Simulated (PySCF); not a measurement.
Gas-phase reaction: 2 SiOCl₂ → Si₂O₂ + 4 Cl

Computed with PySCF (xtb for GFN2) and rigid-rotor harmonic-oscillator thermochemistry at 1 bar. † marks an energy on the PBE0/def2-TZVP geometry and frequencies; other levels use their own. CCSD(T) freezes the core. 6-31G* has spherical d functions here. Open shells (unrestricted): Cl (multiplicity 2, electronic degeneracy 6); the rest are closed-shell singlets. GFN2 has no spin-polarisation term. Spin-orbit splitting is ignored; it lowers the true energy and changes the entropy of Cl. B3LYP is the form with VWN-RPA correlation. SiOCl₂, Si₂O₂: computed as isolated molecules; such fragments, hydroxides, amides, oligomers or adducts are transient or little studied in the gas. CCSD(T) isn't extrapolated to the basis-set limit; its ΔH°(298 K) is 847.9 kJ in def2-SVP and 940.8 kJ in def2-TZVPP. The harmonic model lacks anharmonicity and excited electronic states, which grow with temperature; levels with a mode under 35 cm⁻¹ are left out.

ΔH° and ΔS° at 298 K: B3LYP/def2-TZVP† 937 kJ, 340 J/K; CCSD(T)/def2-SVP† 848 kJ, 340 J/K; GFN2-xTB 1232 kJ, 337 J/K; HF/6-31G* 553 kJ, 343 J/K; HF/def2-TZVP† 631 kJ, 340 J/K.

Problem. With the heat capacities included, give log10 K (1 bar) at 500, 800, 1200, 1600, 2000 K from B3LYP/def2-TZVP†, CCSD(T)/def2-SVP†, GFN2-xTB, HF/6-31G*, HF/def2-TZVP†.

Solution. 
```csv
T (K),B3LYP/def2-TZVP†,CCSD(T)/def2-SVP†,GFN2-xTB,HF/6-31G*,HF/def2-TZVP†
500,-80.1,-70.7,-111.0,-39.8,-48.1
800,-43.3,-37.4,-62.6,-18.0,-23.3
1200,-22.8,-18.9,-35.7,-5.9,-9.5
1600,-12.5,-9.6,-22.2,0.2,-2.5
2000,-6.4,-4.0,-14.1,3.8,1.6
```
